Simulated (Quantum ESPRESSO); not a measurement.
# Complex bands of TlSrI3 (cubic perovskite type) under compression and tension, part 3 of 4

How does squeezing or stretching TlSrI3 (cubic perovskite type) change its quality as a tunnel barrier?

Quantum ESPRESSO 7.5; plane-wave DFT, PBE, GBRV ultrasoft pseudopotentials.

So far: The starting structure; Ground state, a = 6.005 Å; Complex bands with pwcond.x, a = 6.005 Å.

The structure was built from a prototype and need not be the compound's stable phase.

### 4. SCF with pw.x, a = 6.197 Å

a1.scf.in reads:

```
&control
  prefix = 'a1.scf'
  outdir = './out'
  pseudo_dir = './pseudo'
  calculation = 'scf'
  tprnfor = .true.
/
&system
  ibrav = 0
  nat = 5
  ntyp = 3
  ecutwfc = 40
  ecutrho = 200
  occupations = 'fixed'
  nbnd = 26
/
&electrons
  conv_thr = 1e-09
  mixing_beta = 0.6
  electron_maxstep = 120
/
ATOMIC_SPECIES
  Tl  204.3800  tl_pbe_v1.2.uspp.F.UPF
  I   126.9045  i_pbe_v1.uspp.F.UPF
  Sr  87.6200  sr_pbe_v1.uspp.F.UPF
CELL_PARAMETERS angstrom
  6.19700000000000 0.00000000000000 0.00000000000000
  0.00000000000000 6.19700000000000 0.00000000000000
  0.00000000000000 0.00000000000000 6.19700000000000
ATOMIC_POSITIONS crystal
  Tl  0.000000000000 0.000000000000 0.000000000000
  I   0.500000000000 0.500000000000 0.000000000000
  Sr  0.500000000000 0.500000000000 0.500000000000
  I   0.500000000000 0.000000000000 0.500000000000
  I   0.000000000000 0.500000000000 0.500000000000
K_POINTS automatic
  4 4 4 0 0 0
```

Launch:

```bash
OMP_NUM_THREADS=1 mpirun -n 4 pw.x -nk 4 -in a1.scf.in > a1.scf.out
```

The program printed:

```text
[banner, memory and clock lines left out]
Program PWSCF v.7.5 starts
[...]
Message from routine setup:
[...]
number of electrons       =        44.00
     number of Kohn-Sham states=           26
     kinetic-energy cutoff     =      40.0000  Ry
     charge density cutoff     =     200.0000  Ry
[...]
number of k points=    10
[...]
Dense  grid:    76813 G-vectors     FFT dimensions: (  54,  54,  54)
[...]
negative rho (up, down):  1.150E-01 0.000E+00
     Starting wfcs are   34 randomized atomic wfcs
[...]
negative rho (up, down):  1.158E-01 0.000E+00
[...]
estimated scf accuracy    <       0.16940181 Ry
[...]
negative rho (up, down):  1.163E-01 0.000E+00
[...]
estimated scf accuracy    <       0.01052007 Ry
[...]
negative rho (up, down):  1.166E-01 0.000E+00
[...]
estimated scf accuracy    <       0.00119943 Ry
[...]
negative rho (up, down):  1.164E-01 0.000E+00
[...]
estimated scf accuracy    <       0.00014243 Ry
[...]
negative rho (up, down):  1.162E-01 0.000E+00
[...]
estimated scf accuracy    <       0.00001368 Ry
[...]
negative rho (up, down):  1.163E-01 0.000E+00
[...]
estimated scf accuracy    <       0.00000887 Ry
[...]
negative rho (up, down):  1.163E-01 0.000E+00
[...]
estimated scf accuracy    <       0.00000009 Ry
[...]
negative rho (up, down):  1.162E-01 0.000E+00
[...]
estimated scf accuracy    <       0.00000006 Ry
[...]
negative rho (up, down):  1.162E-01 0.000E+00
[...]
estimated scf accuracy    <          1.6E-09 Ry
[...]
negative rho (up, down):  1.163E-01 0.000E+00
[...]
highest occupied, lowest unoccupied level (ev):     2.4861    5.0148
!    total energy              =    -412.48190446 Ry
     estimated scf accuracy    <          3.8E-10 Ry
[...]
one-electron contribution =     -82.32362348 Ry
     hartree contribution      =      59.30124537 Ry
     xc contribution           =    -225.64013315 Ry
     ewald contribution        =    -163.81939320 Ry
     convergence has been achieved in  10 iterations
     negative rho (up, down):  1.163E-01 0.000E+00
[...]
Total force =     0.000000     Total SCF correction =     0.000000
[...]
```

It took 10 s on 4 MPI ranks of AMD EPYC 9R45, shared host; peak memory 0.47 GiB; 40 s of CPU time.

Read from the output:

| Quantity | Value |
| --- | --- |
| free energy | -5612.1022 eV |
| valence top, on the run's zero | 2.486 eV |
| conduction bottom, on the run's zero | 5.015 eV |
| gap by band count | 2.529 eV |

### 5. Complex band structure, a = 6.197 Å

a1.cbs.in reads:

```
&inputcond
  outdir = './out'
  prefixl = 'a1.scf'
  band_file = 'a1.cbs'
  ikind = 0
  ewind = 4.0
  epsproj = 1e-05
  nz1 = 7
  energy0 = 5.0
  denergy = -0.2
/
3
  0.00000000 0.00000000 1.00000000
  0.50000000 0.00000000 1.00000000
  0.50000000 0.50000000 1.00000000
31
```

Launch:

```bash
OMP_NUM_THREADS=1 mpirun -n 4 pwcond.x -in a1.cbs.in > a1.cbs.out
```

The program printed:

```text
[banner, memory and clock lines left out]
Program PWCOND v.7.5 starts
[citation notice left out]

[...]
./out/a1.scf.save/

[...]
negative rho (up, down):  1.163E-01 0.000E+00
     Reading collected, re-writing distributed wavefunctions

===== INPUT FILE containing the left lead =====

     GEOMETRY:

     lattice parameter (alat)  =      11.7106  a.u.
     the volume                =    1605.9835 (a.u.)^3
     the cross section         =     137.1389 (a.u.)^2
     l of the unit cell        =       1.0000 (alat)
[...]
---  E-Ef =   -0.8000000  k =    0.5000000   0.5000000
---  ie =         30  ik =          3
 Nchannels of the left tip =            2
 Right moving states:
   k1(2pi/a)   k2(2pi/a)   E-Ef (eV)
   0.0723677   0.0000000  -0.8000000
   0.0723677   0.0000000  -0.8000000
 Left moving states:
   k1(2pi/a)   k2(2pi/a)   E-Ef (eV)
  -0.0723828   0.0000000  -0.8000000
  -0.0723828   0.0000000  -0.8000000

---  E-Ef =   -1.0000000  k =    0.5000000   0.5000000
---  ie =         31  ik =          3
 Nchannels of the left tip =            0
 Right moving states:
   k1(2pi/a)   k2(2pi/a)   E-Ef (eV)
 Left moving states:
   k1(2pi/a)   k2(2pi/a)   E-Ef (eV)

[...]
```

Run time: 9.9 min. Hardware: 4 MPI ranks; peak memory 0.98 GiB.

Read from the output:

- peak of the smallest κ at the zone centre: 0.275 Å⁻¹
- energy of the peak at the zone centre: 1.8 eV
- peak of the smallest κ at (1/2, 0): 0.273 Å⁻¹
- peak of the smallest κ at (1/2, 1/2): 0.34 Å⁻¹

K across = (0, 0) in the cell's reciprocal vectors; values within 0.0025 1/Å of each other count once, columns are sorted by size at each energy, a dash where no further value was kept. The Im kz of the slowest decaying states by energy, zero at the highest filled level of the SCF mesh:

```
energy (eV)  decay 1 (Å⁻¹)  decay 2 (Å⁻¹)  decay 3 (Å⁻¹)
      -1.00          0.206          0.391          0.683
      -0.80          0.212          0.258          0.583
      -0.60          0.078          0.098          0.329
      -0.40          0.175          0.329          0.361
      -0.20          0.103          0.189           0.38
       0.00          0.159          0.265          0.389
       0.20          0.192          0.307          0.393
       0.40          0.215          0.334          0.392
       0.60          0.232          0.353          0.386
       0.80          0.245          0.366          0.377
       1.00          0.255          0.365          0.375
       1.20          0.263          0.349          0.379
       1.40          0.269          0.329          0.381
       1.60          0.273          0.305          0.379
       1.80          0.275          0.375          0.515
       2.20          0.192          0.276          0.361
       2.40          0.123          0.275           0.35
       2.60          0.273          0.337          0.398
       2.80           0.27          0.322           0.35
       3.00          0.266          0.287          0.304
       3.20          0.187           0.26          0.283
       3.40          0.254           0.26           0.45
       3.60          0.237          0.247          0.435
       3.80          0.049          0.078          0.229
       4.00          0.078          0.099          0.229
       4.20          0.038          0.119          0.219
       4.40          0.127          0.208          0.327
       4.60          0.123          0.196          0.335
       4.80          0.106          0.185          0.308
       5.00          0.064          0.173          0.277
```

### 6. Ground state, a = 6.389 Å

a2.scf.in, as its differences from the input of step 4:

```diff
@@ -1,3 +1,3 @@
 &control
-  prefix = 'a1.scf'
+  prefix = 'a2.scf'
   outdir = './out'
@@ -26,5 +26,5 @@
 CELL_PARAMETERS angstrom
-  6.19700000000000 0.00000000000000 0.00000000000000
-  0.00000000000000 6.19700000000000 0.00000000000000
-  0.00000000000000 0.00000000000000 6.19700000000000
+  6.38900000000000 0.00000000000000 0.00000000000000
+  0.00000000000000 6.38900000000000 0.00000000000000
+  0.00000000000000 0.00000000000000 6.38900000000000
 ATOMIC_POSITIONS crystal
```

Launch:

```bash
OMP_NUM_THREADS=1 mpirun -n 4 pw.x -nk 4 -in a2.scf.in > a2.scf.out
```

The program printed:

```text
[banner, memory and clock lines left out]
Program PWSCF v.7.5 starts
[...]
Message from routine setup:
[...]
number of electrons       =        44.00
     number of Kohn-Sham states=           26
     kinetic-energy cutoff     =      40.0000  Ry
     charge density cutoff     =     200.0000  Ry
[...]
number of k points=    10
[...]
Dense  grid:    84127 G-vectors     FFT dimensions: (  60,  60,  60)
[...]
negative rho (up, down):  1.147E-01 0.000E+00
     Starting wfcs are   34 randomized atomic wfcs
[...]
negative rho (up, down):  1.156E-01 0.000E+00
[...]
estimated scf accuracy    <       0.18634433 Ry
[...]
negative rho (up, down):  1.163E-01 0.000E+00
[...]
estimated scf accuracy    <       0.01321583 Ry
[...]
negative rho (up, down):  1.166E-01 0.000E+00
[...]
estimated scf accuracy    <       0.00149068 Ry
[...]
negative rho (up, down):  1.164E-01 0.000E+00
[...]
estimated scf accuracy    <       0.00015078 Ry
[...]
negative rho (up, down):  1.162E-01 0.000E+00
[...]
estimated scf accuracy    <       0.00001338 Ry
[...]
negative rho (up, down):  1.162E-01 0.000E+00
[...]
estimated scf accuracy    <       0.00000866 Ry
[...]
negative rho (up, down):  1.162E-01 0.000E+00
[...]
estimated scf accuracy    <       0.00000004 Ry
[...]
negative rho (up, down):  1.162E-01 0.000E+00
[...]
estimated scf accuracy    <       0.00000009 Ry
[...]
negative rho (up, down):  1.162E-01 0.000E+00
[...]
estimated scf accuracy    <          1.3E-09 Ry
[...]
negative rho (up, down):  1.162E-01 0.000E+00
[...]
highest occupied, lowest unoccupied level (ev):     1.7795    4.2925
!    total energy              =    -412.49097953 Ry
     estimated scf accuracy    <          1.3E-10 Ry
[...]
one-electron contribution =     -89.94809380 Ry
     hartree contribution      =      61.87420984 Ry
     xc contribution           =    -225.52074564 Ry
     ewald contribution        =    -158.89634993 Ry
     convergence has been achieved in  10 iterations
     negative rho (up, down):  1.162E-01 0.000E+00
[...]
Total force =     0.000000     Total SCF correction =     0.000000
[...]
```

Run time: 9.8 s. Hardware: 4 MPI ranks; peak memory 0.6 GiB; 38 s of CPU time.

Numbers from this step:

```
free energy                          : -5612.2257 eV
valence top, on the run's zero       : 1.780 eV
conduction bottom, on the run's zero : 4.292 eV
gap by band count                    : 2.513 eV
```

The run needed 10 iterations to bring the estimated error under 1e-09 Ry.

### 7. Complex band structure, a = 6.389 Å

a2.cbs.in, as its differences from the input of step 5:

```diff
@@ -2,4 +2,4 @@
   outdir = './out'
-  prefixl = 'a1.scf'
-  band_file = 'a1.cbs'
+  prefixl = 'a2.scf'
+  band_file = 'a2.cbs'
   ikind = 0
```

Launch:

```bash
OMP_NUM_THREADS=1 mpirun -n 4 pwcond.x -in a2.cbs.in > a2.cbs.out
```

The program printed:

```text
[banner, memory and clock lines left out]
Program PWCOND v.7.5 starts
[citation notice left out]

[...]
./out/a2.scf.save/

[...]
negative rho (up, down):  1.162E-01 0.000E+00
     Reading collected, re-writing distributed wavefunctions

===== INPUT FILE containing the left lead =====

     GEOMETRY:

     lattice parameter (alat)  =      12.0735  a.u.
     the volume                =    1759.9295 (a.u.)^3
     the cross section         =     145.7684 (a.u.)^2
     l of the unit cell        =       1.0000 (alat)
[...]
Right moving states:
   k1(2pi/a)   k2(2pi/a)   E-Ef (eV)
   0.0171728   0.0000000  -0.8000000
   0.0171728   0.0000000  -0.8000000
 Left moving states:
   k1(2pi/a)   k2(2pi/a)   E-Ef (eV)
  -0.0171694   0.0000000  -0.8000000
  -0.0171694   0.0000000  -0.8000000

---  E-Ef =   -1.0000000  k =    0.5000000   0.5000000
---  ie =         31  ik =          3
 Nchannels of the left tip =            2
 Right moving states:
   k1(2pi/a)   k2(2pi/a)   E-Ef (eV)
  -0.0517986  -0.0000000  -1.0000000
  -0.0517986  -0.0000000  -1.0000000
 Left moving states:
   k1(2pi/a)   k2(2pi/a)   E-Ef (eV)
   0.0518045  -0.0000000  -1.0000000
   0.0518045  -0.0000000  -1.0000000

[...]
```

Wall time 7.5 min (4 MPI ranks); peak memory 0.65 GiB.

Read from the output:

| Property | Result |
| --- | --- |
| peak of the smallest κ at the zone centre | 0.279 Å⁻¹ |
| peak of the smallest κ at (1/2, 0) | 0.283 Å⁻¹ |
| peak of the smallest κ at (1/2, 1/2) | 0.349 Å⁻¹ |

K across = (0, 0) in the cell's reciprocal vectors; values within 0.0025 1/Å of each other count once, columns are sorted by size at each energy, a dash where no further value was kept. Table of Im kz of the slowest decaying states by energy, zero at the highest filled level of the SCF mesh:

```
energy (eV)  decay 1 (Å⁻¹)  decay 2 (Å⁻¹)  decay 3 (Å⁻¹)
      -1.00          0.115          0.251          0.472
      -0.80          0.149          0.208          0.362
      -0.60          0.346          0.486          0.831
      -0.40          0.193          0.279          0.385
      -0.20          0.112          0.197          0.393
       0.00           0.17          0.276          0.414
       0.20          0.203          0.321          0.417
       0.40          0.226          0.351          0.415
       0.60          0.242          0.371          0.409
       0.80          0.255          0.385          0.398
       1.00          0.264          0.384          0.395
       1.20           0.27          0.367            0.4
       1.40          0.275          0.345          0.402
       1.60          0.277          0.319          0.401
       1.80          0.279          0.288          0.398
       2.20          0.198          0.277          0.385
       2.40          0.122          0.274          0.375
       2.60           0.27          0.363          0.387
       2.80          0.265          0.329          0.349
       3.00          0.245          0.259          0.332
       3.20          0.252          0.315          0.478
       3.40          0.244          0.297          0.464
       3.60          0.059          0.111          0.234
       3.80          0.105          0.158          0.224
       4.00          0.121          0.127          0.215
       4.20          0.018          0.118          0.207
       4.40          0.096            0.2          0.278
       4.60          0.016          0.194          0.349
       4.80          0.185          0.322          0.363
       5.00          0.174          0.291          0.325
```

K across = (1/2, 0) in the cell's reciprocal vectors; values within 0.0025 1/Å of each other count once, columns are sorted by size at each energy, a dash where no further value was kept. Table of Im kz of the slowest decaying states by energy, zero at the highest filled level of the SCF mesh:

| energy (eV) | decay 1 (Å⁻¹) | decay 2 (Å⁻¹) | decay 3 (Å⁻¹) |
| --- | --- | --- | --- |
| -1.00 | 0.07 | 0.14 | 0.221 |
| -0.80 | 0.036 | 0.157 | 0.344 |
| -0.60 | 0.254 | 0.373 | 0.396 |
| -0.40 | 0.362 | 0.393 | 0.466 |
| -0.20 | 0.136 | 0.19 | 0.406 |
| 0.00 | 0.035 | 0.191 | 0.271 |
| 0.20 | 0.217 | 0.224 | 0.319 |
| 0.40 | 0.246 | 0.299 | 0.352 |
| 0.60 | 0.261 | 0.362 | 0.374 |
| 0.80 | 0.272 | 0.389 | 0.41 |
| 1.00 | 0.279 | 0.4 | 0.478 |
| 1.20 | 0.283 | 0.39 | 0.406 |
| 1.40 | 0.283 | 0.376 | 0.408 |
| 1.60 | 0.279 | 0.361 | 0.408 |
| 1.80 | 0.267 | 0.346 | 0.404 |
| 2.00 | 0.244 | 0.332 | 0.399 |
| 2.20 | 0.204 | 0.322 | 0.362 |
| 2.40 | 0.13 | 0.31 | 0.314 |
| 2.60 | 0.237 | 0.307 | 0.367 |
| 2.80 | 0.083 | 0.3 | 0.352 |
| 3.00 | 0.292 | 0.334 | 0.359 |
| 3.20 | 0.024 | 0.049 | 0.107 |
| 3.40 | 0.192 | 0.199 | 0.275 |
| 3.60 | 0.239 | 0.258 | 0.264 |
| 3.80 | 0.221 | 0.253 | 0.273 |
| 4.00 | 0.174 | 0.239 | 0.298 |
| 4.20 | 0.099 | 0.224 | 0.318 |
| 4.40 | 0.206 | 0.333 | 0.356 |
| 4.60 | 0.184 | 0.346 | 0.368 |
| 4.80 | 0.157 | 0.356 | 0.381 |
| 5.00 | 0.118 | 0.356 | 0.365 |

K across = (1/2, 1/2) in the cell's reciprocal vectors; values within 0.0025 1/Å of each other count once, columns are sorted by size at each energy, a dash where no further value was kept. Im kz of the slowest decaying states against energy, zero at the highest filled level of the SCF mesh:

| energy (eV) | decay 1 (Å⁻¹) | decay 2 (Å⁻¹) | decay 3 (Å⁻¹) |
| --- | --- | --- | --- |
| -1.00 | 0.105 | 0.282 | 0.801 |
| -0.80 | 0.203 | 0.326 | 0.825 |
| -0.40 | 0.276 | 0.374 | 0.822 |
| -0.20 | 0.296 | 0.388 | 0.792 |
| 0.00 | 0.016 | 0.13 | 0.311 |
| 0.20 | 0.216 | 0.322 | 0.402 |
| 0.40 | 0.307 | 0.331 | 0.403 |
| 0.80 | 0.342 | 0.398 | 0.511 |
| 1.00 | 0.346 | 0.391 | 0.513 |
| 1.20 | 0.348 | 0.382 | 0.51 |
| 1.60 | 0.349 | 0.353 | 0.497 |
| 1.80 | 0.333 | 0.348 | 0.485 |
| 2.20 | 0.278 | 0.343 | 0.454 |
| 2.40 | 0.237 | 0.339 | 0.432 |
| 2.80 | 0.062 | 0.329 | 0.369 |
| 3.00 | 0.248 | 0.322 | 0.377 |
| 3.20 | 0.315 | 0.426 | 0.662 |
| 3.60 | 0.112 | 0.123 | 0.297 |
| 3.80 | 0.18 | 0.187 | 0.286 |
| 4.20 | 0.233 | 0.245 | 0.26 |
| 4.40 | 0.241 | 0.244 | 0.262 |
| 4.80 | 0.205 | 0.239 | 0.28 |
| 5.00 | 0.178 | 0.231 | 0.281 |

### 8. Self-consistent run, a = 6.58 Å

a3.scf.in, as its differences from the input of step 6:

```diff
@@ -1,3 +1,3 @@
 &control
-  prefix = 'a2.scf'
+  prefix = 'a3.scf'
   outdir = './out'
@@ -26,5 +26,5 @@
 CELL_PARAMETERS angstrom
-  6.38900000000000 0.00000000000000 0.00000000000000
-  0.00000000000000 6.38900000000000 0.00000000000000
-  0.00000000000000 0.00000000000000 6.38900000000000
+  6.58000000000000 0.00000000000000 0.00000000000000
+  0.00000000000000 6.58000000000000 0.00000000000000
+  0.00000000000000 0.00000000000000 6.58000000000000
 ATOMIC_POSITIONS crystal
```

Launch:

```bash
OMP_NUM_THREADS=1 mpirun -n 4 pw.x -nk 4 -in a3.scf.in > a3.scf.out
```

The program printed:

```text
[banner, memory and clock lines left out]
Program PWSCF v.7.5 starts
[...]
Message from routine setup:
[...]
number of electrons       =        44.00
     number of Kohn-Sham states=           26
     kinetic-energy cutoff     =      40.0000  Ry
     charge density cutoff     =     200.0000  Ry
[...]
number of k points=    10
[...]
Dense  grid:    91911 G-vectors     FFT dimensions: (  60,  60,  60)
[...]
negative rho (up, down):  1.133E-01 0.000E+00
     Starting wfcs are   34 randomized atomic wfcs
[...]
negative rho (up, down):  1.139E-01 0.000E+00
[...]
estimated scf accuracy    <       0.20723825 Ry
[...]
negative rho (up, down):  1.145E-01 0.000E+00
[...]
estimated scf accuracy    <       0.01609467 Ry
[...]
negative rho (up, down):  1.149E-01 0.000E+00
[...]
estimated scf accuracy    <       0.00183150 Ry
[...]
negative rho (up, down):  1.147E-01 0.000E+00
[...]
estimated scf accuracy    <       0.00018315 Ry
[...]
negative rho (up, down):  1.144E-01 0.000E+00
[...]
estimated scf accuracy    <       0.00001616 Ry
[...]
negative rho (up, down):  1.144E-01 0.000E+00
[...]
estimated scf accuracy    <       0.00001085 Ry
[...]
negative rho (up, down):  1.144E-01 0.000E+00
[...]
estimated scf accuracy    <       0.00000033 Ry
[...]
negative rho (up, down):  1.144E-01 0.000E+00
[...]
estimated scf accuracy    <       0.00000015 Ry
[...]
negative rho (up, down):  1.144E-01 0.000E+00
[...]
estimated scf accuracy    <          3.8E-09 Ry
[...]
negative rho (up, down):  1.144E-01 0.000E+00
[...]
highest occupied, lowest unoccupied level (ev):     1.1697    3.6407
!    total energy              =    -412.48639677 Ry
     estimated scf accuracy    <          3.5E-10 Ry
[...]
one-electron contribution =     -97.15891067 Ry
     hartree contribution      =      64.37871212 Ry
     xc contribution           =    -225.42218915 Ry
     ewald contribution        =    -154.28400907 Ry
     convergence has been achieved in  10 iterations
     negative rho (up, down):  1.144E-01 0.000E+00
[...]
Total force =     0.000000     Total SCF correction =     0.000000
[...]
```

The job ended after 12 s (4 MPI ranks; peak memory 0.71 GiB; 48 s of CPU time).

Read from the output:

* free energy: -5612.1633 eV
* valence top, on the run's zero: 1.170 eV
* conduction bottom, on the run's zero: 3.641 eV
* gap by band count: 2.471 eV

(Continued in part 4 of 4.)

[Logs are printed without paths, hosts, clocks, repeated set-up lines and the standing remarks that a program may print on its own settings, such as how far it seeks lower states.]

[Hosts, paths, dates, database ids (printed as entryN), source tags and the programs' standing remarks are cut or masked in the printed files.]

[Maps of the electrostatic potential energy from the unnamed code leave out the sawtooth potential of an applied field or a dipole correction, so their vacuum need not be flat; planar profiles and work functions include it.]
